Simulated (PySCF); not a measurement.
C2H5S, SMILES C(S)[CH2], multiplicity 2. Atoms are numbered in the order given.

```xyz
8

C     -1.5692     0.5390     0.3357
C     -0.5217    -0.4593     0.5567
S      1.0051    -0.0967    -0.4754
H     -1.6224     1.4228     0.9565
H     -2.1552     0.5205    -0.5723
H     -0.8078    -1.4529     0.2108
H     -0.2060    -0.5288     1.5952
H      1.2559     1.1082     0.0621
```
Charge 0, spin multiplicity 2.

Geometry: B3LYP-D3(BJ)/def2-TZVP. The isomer is the one that the SMILES or the coordinates give; other isomers of the formula were not compared. The values are those of a single conformer.

The numbers are results of PBE/def2-TZVPD (PySCF), not measurements.

The molecule is in vacuum.

```
Item                                                                                                             Value
---------------------------------------------------------------------------------------------  -----------------------
total energy                                                                                        -477.10342 hartree
α spin, highest occupied and lowest empty level                                                     -4.90 and -0.81 eV
β spin, highest occupied and lowest empty level                                                     -5.78 and -3.08 eV
dipole moment                                                                                                0.264 e·Å
quadrupole, principal values (traceless, Buckingham form, about the centre of nuclear charge)   -3.38, -0.99, 4.37 D·Å
mean static polarisability                                                                        54.0 bohr³ (8.00 Å³)
polarisability, principal values                                                                44.5, 47.4, 70.1 bohr³
⟨S²⟩                                                                                           0.754 (pure state 0.75)
```
